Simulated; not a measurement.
# NaNbSe3 (built on the sites of a database entry of NaNbO3): a soft mode frozen in, part 2 of 2

Wanted: the energy along a soft mode of NaNbSe3 (built on the sites of a database entry of NaNbO3) and the structure at the end.

DFT PBEsol, scalar-relativistic, plane waves, PAW.

So far, highest frequency on the path or at a solved wavevector (cm⁻¹): step 2 (phonons on a q mesh) 288. Also lowest frequency on the path (cm⁻¹): step 2 -141.

The structure was built from a prototype and need not be the compound's stable phase.

## 4. The mode frozen in, largest atomic shift 0.04 Å

The atoms are moved along the unstable eigenvector, the largest shift by 0.04 Å, with the cell fixed.

The input, input.yaml:

```yaml
crystal:
  lattice:
    - [5.0315559458, 5.0315559458, 0.0]
    - [5.0315559458, 0.0, 5.0315559458]
    - [5.0315559458, 0.0, -5.0315559458]
  atoms:
    - { symbol: Na, position: [0.0, 0.0, 0.0] }
    - { symbol: Na, position: [0.0, 0.5, 0.5] }
    - { symbol: Nb, position: [0.5, 0.25, 0.75] }
    - { symbol: Nb, position: [0.5, 0.75, 0.25] }
    - { symbol: Se, position: [0.5, 0.0019874568, -0.0019874568] }
    - { symbol: Se, position: [0.5, 0.4980125432, 0.5019874568] }
    - { symbol: Se, position: [0.5, 0.0019874568, 0.5019874568] }
    - { symbol: Se, position: [0.5, 0.4980125432, -0.0019874568] }
    - { symbol: Se, position: [-0.0079498271, 0.5039749136, 0.0039749136] }
    - { symbol: Se, position: [0.0079498271, -0.0039749136, 0.4960250864] }
kpoints:
  mp_grid: { grid: [8, 8, 8] }
hamiltonian:
  xc: pbesol
scf:
  occupations: { method: methfessel_paxton, width: 0.2 }
output:
  forces: true
  stress: true
  eigenvalues: true
```

Launch:

```bash
$ dft run input.yaml --threads 8 --pin off --max-ram 14336MiB --backend cpu --events-out ev --progress --plain --runs-dir out
```

Numbers of over 12 decimals in the logs are rounded to 6 here.

The program printed:

```text
[...]
Crystal: 10 atoms, lattice volume = 254.763 Å³
Basis set: ecut = 420 eV, 4957 PW (Γ), exchange–correlation on 96×96×96 points (8 copies of the dense FFT grid, shifted against one another)
Bands: 84, of which v1, the nominal top of the filled ones, is band 70 counted from 1 (69 counted from 0)
Symmetry: 16 space group operations
[...]
k-points: 59 of 512
[...]
k-point 0: bands = [... 66 lower, 6.5904, 7.0076, 7.0082, 7.0082, 7.7510, 7.7660, 7.7660, 8.5755, ... 10 higher]
  k-point 1: bands = [... 66 lower, 6.7101, 7.0843, 7.0964, 7.1727, 7.6238, 7.6423, 7.6926, 8.8996, ... 10 higher]
  k-point 2: bands = [... 66 lower, 6.4692, 7.2274, 7.2644, 7.4308, 7.4727, 7.5928, 7.6356, 8.7520, ... 10 higher]
  k-point 58: bands = [... 66 lower, 5.7657, 6.6306, 6.7904, 6.7904, 7.7181, 8.6062, 9.0138, 9.1295, ... 10 higher]
[key lines of the parts left out:]
SCF converged after 6 iterations
Free energy (F): -44494.011527 eV
Fermi energy:    7.473597 eV
P = ⅓ Tr σ = -0.0022 GPa (-0.022 kbar)
```

Elapsed: 14 s, on 8 threads of Arm Neoverse N1, shared host; peak memory 1.7 GiB; 1.8 min of CPU time.

Numbers from this step:

```
pressure                         : -0.002209 GPa
energy from the undistorted cell : -0.696 meV/atom
```

The energy, extrapolated to zero smearing, is -0.70 meV/atom against the undistorted cell.

The run ends at a pressure of 0.00 GPa, with forces up to 0.027 eV/Å.

## 5. Energy along the mode, all amplitudes (two of the runs are shown above)

An imaginary frequency means negative curvature, so the energy should fall and then rise again as anharmonic terms take over.

This step gave:

- depth at the lowest point sampled: 0.696 meV/atom
- largest atomic shift at that point: 0.04 Å

Table of energy from the parent by largest atomic shift:

| largest atomic shift (Å) | energy from the parent (meV/atom) |
| --- | --- |
| 0.0000 | 0 |
| 0.0400 | -0.696 |
| 0.0800 | -0.1 |
| 0.1400 | 11.5 |

Displacement at unit largest shift by atom:

| atom | x (Å) | y (Å) | z (Å) | size |
| --- | --- | --- | --- | --- |
| Na1 | 0.00 | 0.00 | 0.00 | 0.00 |
| Na2 | 0.00 | 0.00 | 0.00 | 0.00 |
| Nb3 | 0.00 | 0.00 | 0.00 | 0.00 |
| Nb4 | 0.00 | 0.00 | 0.00 | 0.00 |
| Se5 | 0.00 | 0.00 | 0.50 | 0.50 |
| Se6 | 0.00 | 0.00 | -0.50 | 0.50 |
| Se7 | 0.50 | 0.00 | 0.00 | 0.50 |
| Se8 | -0.50 | 0.00 | 0.00 | 0.50 |
| Se9 | 0.00 | -1.00 | 0.00 | 1.00 |
| Se10 | 0.00 | 1.00 | 0.00 | 1.00 |

The lowest of the steps tried is at 0.04 Å, 0.696 meV/atom below the parent; the bottom of the well need not coincide with a step.

## 6. Relaxing from the distorted cell

Starting from the lowest point found, all atoms and the cell are let go, so that strain and other modes of the same symmetry can join in.

Changes to input.yaml since step 4:

```diff
@@ -26 +26,6 @@
   eigenvalues: true
+relax:
+  adjacent_minimum: "off"
+  f_tol: 0.002
+  max_steps: 120
+  cell: { stress_tol: 0.03 }
```

The program printed:

```text
[...]
Crystal: 10 atoms, lattice volume = 254.763 Å³
Basis set: ecut = 420 eV, 4957 PW (Γ), exchange–correlation on 96×96×96 points (8 copies of the dense FFT grid, shifted against one another)
Bands: 84, of which v1, the nominal top of the filled ones, is band 70 counted from 1 (69 counted from 0)
Symmetry: 16 space group operations
[...]
k-points: 59 of 512
[...]
SCF iter   1: F=—  HF=-44494.013158 eV  |F-HF|=—  |Δ(HF+E_count)|=         —  Δρ=2.69e-3  dr2=2.29e-2  ethr=1.77e-3  ⟨swp⟩=5.7  Hψ=16650  notcnv=0
[...]
SCF iter   6: F=-44494.011527 eV  HF=-44494.011527 eV  |F-HF|=2.42e-8  |Δ(HF+E_count)|=   2.61e-7  S|Δr|=    0.00e0  Δρ=4.58e-6  dr2=8.51e-8  ethr=7.14e-11  ⟨swp⟩=9.0  Hψ=21760  notcnv=0
SCF 1 converged in 6 iterations: F = -44494.011527 eV  dr2 = 8.51e-8
[...]
relax step   1: F+E_penalty+E_count = -44494.01152667 eV  Δ(F+E_penalty+E_count) = +0.000e0 eV  max|allowed force component| = 2.738e-2 eV/Å  Δτ_max = 0.0000 Å  P = -0.002 GPa  Ω = 254.763 Å³  (6 SCF iters, dr2 threshold 1.00e-7 eV, accepted)
Crystal: 10 atoms, lattice volume = 254.789 Å³
[...]
SCF iter   5: F=-44494.011749 eV  HF=-44494.011749 eV  |F-HF|=7.32e-9  |Δ(HF+E_count)|=   1.88e-9  S|Δr|=    0.00e0  Δρ=1.13e-6  dr2=9.05e-9  ethr=3.35e-11  ⟨swp⟩=4.2  Hψ=14796  notcnv=0
SCF 2 converged in 5 iterations: F = -44494.011749 eV  dr2 = 9.05e-9
relax step   2: F+E_penalty+E_count = -44494.01174891 eV  Δ(F+E_penalty+E_count) = -2.222e-4 eV  max|allowed force component| = 2.278e-2 eV/Å  Δτ_max = 0.0026 Å  P = +0.002 GPa  Ω = 254.789 Å³  energy of the carried Pulay correction = -1.951e-6 eV  (5 SCF iters, dr2 threshold 4.68e-8 eV, accepted)
Crystal: 10 atoms, lattice volume = 254.952 Å³
Basis set: ecut = 420 eV, 4973 PW (Γ), exchange–correlation on 96×96×96 points (8 copies of the dense FFT grid, shifted against one another)
[...]
SCF iter   6: F=-44494.011891 eV  HF=-44494.011891 eV  |F-HF|=9.77e-9  |Δ(HF+E_count)|=   2.56e-8  S|Δr|=    0.00e0  Δρ=1.61e-6  dr2=1.21e-8  ethr=2.32e-11  ⟨swp⟩=4.5  Hψ=15500  notcnv=0
SCF 3 converged in 6 iterations: F = -44494.011891 eV  dr2 = 1.21e-8
[...]
relax step   3: F+E_penalty+E_count = -44494.01189144 eV  Δ(F+E_penalty+E_count) = -1.425e-4 eV  max|allowed force component| = 2.719e-2 eV/Å  Δτ_max = 0.0106 Å  P = +0.006 GPa  Ω = 254.952 Å³  energy of the carried Pulay correction = -1.437e-5 eV  (6 SCF iters, dr2 threshold 3.24e-8 eV, accepted)
[...]
relax step   4: F+E_penalty+E_count = -44494.01186497 eV  Δ(F+E_penalty+E_count) = +2.647e-5 eV  max|allowed force component| = 3.106e-2 eV/Å  Δτ_max = 0.0048 Å  P = -0.006 GPa  Ω = 254.937 Å³  energy of the carried Pulay correction = -1.322e-5 eV  (5 SCF iters, dr2 threshold 4.62e-8 eV, rejected (line search))
[...]
relax step   5: F+E_penalty+E_count = -44494.01197280 eV  Δ(F+E_penalty+E_count) = -8.136e-5 eV  max|allowed force component| = 9.169e-3 eV/Å  Δτ_max = 0.0024 Å  P = -0.000 GPa  Ω = 254.935 Å³  energy of the carried Pulay correction = -1.304e-5 eV  (7 SCF iters, accepted)
[...]
relax step   6: F+E_penalty+E_count = -44494.01198625 eV  Δ(F+E_penalty+E_count) = -1.345e-5 eV  max|allowed force component| = 1.995e-4 eV/Å  Δτ_max = 0.0014 Å  P = +0.002 GPa  Ω = 254.904 Å³  energy of the carried Pulay correction = -1.072e-5 eV  (5 SCF iters, dr2 threshold 5.25e-9 eV, accepted)
[...]
SCF iter   6: F=-44494.011999 eV  HF=-44494.011999 eV  |F-HF|=0.00e0  |Δ(HF+E_count)|=  7.28e-12  S|Δr|=    0.00e0  Δρ=1.91e-8  dr2=1.58e-12  ethr=1.00e-12  ⟨swp⟩=4.7  Hψ=15583  notcnv=0
SCF 7 converged in 6 iterations: F = -44494.011999 eV  dr2 = 1.58e-12
relax step   7: F+E_penalty+E_count = -44494.01199950 eV  Δ(F+E_penalty+E_count) = -1.325e-5 eV  max|allowed force component| = 2.140e-4 eV/Å  Δτ_max = 0.0000 Å  P = +0.002 GPa  Ω = 254.904 Å³  stress off target by 3.63e-3 GPa  SCF on the basis re-selected at this cell (its energy is not comparable with the rows above)  (6 SCF iters)
basis re-selected at this cell: Δ(F+E_penalty+E_count) = -1.325e-5 eV, ΔP = -0.000 GPa vs the last step (what re-selecting the basis moved, of the pressure what is left beyond the Pulay correction that the steps carried, after the strain that the cell walked since its last selection, with what the two solves' SCF thresholds leave and, on support functions, any second-order correction that the steps lacked; it is no m [...]
SCF converged after 6 iterations
[...]
Free energy (F): -44494.011999 eV
[...]
Internal energy: -44494.021361 eV  (E = F + TS)
E sigma→0 (E₀):  -44494.014340 eV
Entropy (-TS):   0.009362 eV (0.936 meV/atom)
Fermi energy:    7.469112 eV
[...]
--- Forces (eV/Å), atoms counted from 1 ---
  atom   1  Na    -0.00000000     0.00000000    -0.00000000
  atom   2  Na     0.00000000     0.00000000     0.00000000
  atom   3  Nb     0.00000000    -0.00000000     0.00000000
  atom   4  Nb     0.00000000     0.00000000     0.00000000
  atom   5  Se     0.00000000     0.00000000     0.00009359
  atom   6  Se     0.00000000     0.00000000    -0.00009359
  atom   7  Se     0.00009359     0.00000000     0.00000000
  atom   8  Se    -0.00009359     0.00000000     0.00000000
  atom   9  Se     0.00000000     0.00021397     0.00000000
  atom  10  Se     0.00000000    -0.00021397     0.00000000
  max |Σ_I F_I| component: 1.36e-19 eV/Å
--- Stress (GPa, compression-positive) ---
        0.000937       0.000000       0.000000
        0.000000       0.003633       0.000000
        0.000000       0.000000       0.000937
  P = ⅓ Tr σ = 0.0018 GPa (0.018 kbar)
--- Band table (eV; the first three rows and the last of 59) ---
  k-point 0: bands = [... 66 lower, 6.5847, 7.0009, 7.0027, 7.0027, 7.7472, 7.7672, 7.7672, 8.5632, ... 10 higher]
  k-point 1: bands = [... 66 lower, 6.7042, 7.0679, 7.0848, 7.1625, 7.6219, 7.6486, 7.6960, 8.8871, ... 10 higher]
  k-point 2: bands = [... 66 lower, 6.4642, 7.2001, 7.2498, 7.4135, 7.4776, 7.5969, 7.6515, 8.7458, ... 10 higher]
  k-point 58: bands = [... 66 lower, 5.7615, 6.6245, 6.7864, 6.7864, 7.7146, 8.6008, 9.0089, 9.1178, ... 10 higher]
--- Relaxed structure (6 steps of the walk, 5 accepted, 1 SCFs on fresh bases) ---
  F+E_penalty+E_count = -44494.01199950 eV   max|allowed force component| = 2.140e-4 eV/Å   (the final SCF, on the basis selected at the relaxed cell)
  cell:  # Å, volume = 254.9041 Å³
    - [5.030906, 5.035636, 0]
    - [5.030906, 0, 5.030906]
    - [5.030906, 0, -5.030906]
  atoms:
    - { symbol: Na, position: [0, 0, 0] }
    - { symbol: Na, position: [0, 0.5, 0.5] }
    - { symbol: Nb, position: [0.5, 0.250000, 0.750000] }
    - { symbol: Nb, position: [0.5, 0.750000, 0.250000] }
    - { symbol: Se, position: [0.5, 0.00244975, -0.00244975] }
    - { symbol: Se, position: [0.5, 0.497550, 0.502450] }
    - { symbol: Se, position: [0.5, 0.00244975, 0.502450] }
    - { symbol: Se, position: [0.5, 0.497550, -0.00244975] }
    - { symbol: Se, position: [-0.00980879, 0.504904, 0.0049044] }
    - { symbol: Se, position: [0.00980879, -0.0049044, 0.495096] }
```

Elapsed: 1.9 min, on 8 threads; peak memory 1.8 GiB; 15 min of CPU time.

Step by step:

| step | energy less that of the first step (eV) | largest force component (eV/Å) | pressure (GPa) | volume (Å³) |
| --- | --- | --- | --- | --- |
| 1 | 0.0000 | 0.0274 | 0.00 | 254.76 |
| 2 | -0.0002 | 0.0228 | 0.00 | 254.79 |
| 3 | -0.0004 | 0.0272 | 0.01 | 254.95 |
| 4 | -0.0003 | 0.0311 | -0.01 | 254.94 |
| 5 | -0.0004 | 0.0092 | 0.00 | 254.93 |
| 6 | -0.0005 | 0.0002 | 0.00 | 254.90 |
| 7* | -0.0005 | 0.0002 | 0.00 | 254.90 |

Relaxation steps marked * repeat the geometry before them on a plane-wave basis chosen anew for their cell, so energy and pressure can jump there. Relaxation step 4 was tried and not accepted.

The run keeps the 16 symmetry operations that it works with, so distortions that break them were not tested.

| conventional cell, symmetrised | before | after | change |
| --- | --- | --- | --- |
| a (Å) | 7.116 | 7.115 | -0.0 % |
| b (Å) | 7.116 | 7.115 | -0.0 % |
| c (Å) | 10.063 | 10.071 | +0.1 % |
| volume (Å³/atom) | 25.48 | 25.49 | +0.1 % |

The relaxed structure:

```
Na Nb Se
1.0
     5.03091    5.03564    0.00000
     5.03091    0.00000    5.03091
     5.03091    0.00000   -5.03091
Na Nb Se
2 2 6
Direct
  0.00000 0.00000 0.00000
  0.00000 0.50000 0.50000
  0.50000 0.25000 0.75000
  0.50000 0.75000 0.25000
  0.50000 0.00245 0.99755
  0.50000 0.49755 0.50245
  0.50000 0.00245 0.50245
  0.50000 0.49755 0.99755
  0.99019 0.50490 0.00490
  0.00981 0.99510 0.49510
```

This step gave:

```yaml
pressure: 0.001836 GPa
volume_per_atom: 25.49 Å³
```

The distorted start has space group I4/mmm; the relaxation ends in I4/mmm.

## 7. Outcome

```json
{
  "unstable mode of the parent": "q = (-0.5, -0.5, -0.5), 141i cm⁻¹",
  "depth at the lowest point sampled": "0.696 meV/atom",
  "largest atomic shift at that point": "0.04 Å",
  "space group reached (within 0.01 Å)": "I4/mmm",
  "energy gained over the parent (first relaxation, on the mesh of the frozen mode)": "0.855 meV/atom",
  "volume per atom, phase reached": "25.5 Å³"
}
```

**Reading.** Along this mode the structure falls into I4/mmm, 0.855 meV/atom below the parent. At the parent's cell the well is 0.696 meV/atom deep on the steps tried, with its lowest point at a shift of 0.04 Å. Relaxing atoms and cell changes the gain by +0.16 meV/atom against the lowest step (energies at zero smearing). The modes of the phase reached were not computed on this path. How so shallow a well moves with the k mesh was not tested. Of the 4 patterns followed to their end from this parent, this one ends 112 meV/atom above the lowest, P4/mbm. Each path keeps the symmetry of its pattern, so a lower phase may lie along a pattern not tried. With no gap, or one that is small against the smearing, the frequencies hang on the k mesh and the smearing, most of all near Kohn anomalies. A phonon run warned that its eigensolver left some bands unconverged in a pass. The starting cell was built on a prototype and not taken from a measurement, so the phase need not exist.

[Logs are printed without paths, hosts, clocks, repeated set-up lines and the standing remarks that a program may print on its own settings, such as how far it seeks lower states.]

[Hosts, paths, dates, database ids (printed as entryN), source tags and the programs' standing remarks are cut or masked in the printed files.]
